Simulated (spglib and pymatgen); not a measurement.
Space group C2/m (No. 12); a = 10.591 Å, b = 6.128 Å, c = 6.179 Å, α = γ = 90.00°, β = 125.23°

```
atom  site  symmetry       x       y       z
----  ----  --------  ------  ------  ------
Ba      4i         m  0.2484  0.0000  0.7426
Nd      2a       2/m  0.0000  0.0000  0.0000
Nb      2d       2/m  0.0000  0.5000  0.5000
O       8j         1  0.0350  0.2664  0.3055
O       4i         m  0.2696  0.0000  0.2052
```

Task: List the spots of the zero-order Laue zone for the beam along [011].

Result: one of each Friedel pair, out to 0.92 1/Å (kinematic intensities, thin crystal, no double diffraction; above 0.5 % of the strongest):

```tsv
hkl	g (1/Å)	d (Å)	I (%)
1 -1 1	0.325	3.076	88
3 1 -1	0.327	3.059	88
2 2 -2	0.460	2.175	100
400	0.462	2.163	92
4 2 -2	0.516	1.939	0.6
2 -2 2	0.650	1.538	44
6 2 -2	0.654	1.529	44
1 3 -3	0.726	1.377	23
5 3 -3	0.728	1.373	22
5 -1 1	0.729	1.371	19
7 1 -1	0.732	1.366	20
4 4 -4	0.919	1.088	18
800	0.925	1.081	13
```

Coordinates from mp-6167 of the Materials Project (computed, not measured). Worked out with spglib and pymatgen to 0.01 Å.
